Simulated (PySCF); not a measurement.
Gas-phase reaction: GaF3 = GaF + 2 F

Method: PySCF energies (xtb for GFN2) plus ideal-gas RRHO corrections (1 bar). † marks an energy on the PBE0/def2-TZVP geometry and frequencies; other levels use their own. MP2 and CCSD(T) freeze the core. 6-31G* has spherical d functions here. Open shells (unrestricted): F (multiplicity 2); the rest are closed-shell singlets. GFN2 has no spin-polarisation term. Spin-orbit splitting is ignored; it lowers the true energy and changes the entropy of F. B3LYP is the form with VWN-RPA correlation. Ga: all electrons, no relativistic terms. MP2 isn't extrapolated to the basis-set limit. CCSD(T) isn't extrapolated to the basis-set limit.

```
level              ΔH°(298 K), kJ
-----------------  --------------
B3LYP/6-31G*                  ___
BLYP/def2-TZVP†               778
CCSD(T)/def2-SVP†             778
GFN2-xTB                      687
HF/def2-TZVP†                 561
MP2/def2-SVP†                 851
MP2/def2-TZVPP†               ___
PBE/def2-TZVP†                820
PBE0/def2-QZVP†               ___
PBE0/def2-SVP†                792
LDA/def2-TZVP†                ___
```

Question: Fill in the missing entries.

Answer: 
- B3LYP/6-31G*, ΔH°(298 K), kJ: 766
- MP2/def2-TZVPP†, ΔH°(298 K), kJ: 881
- PBE0/def2-QZVP†, ΔH°(298 K), kJ: 793
- LDA/def2-TZVP†, ΔH°(298 K), kJ: 970
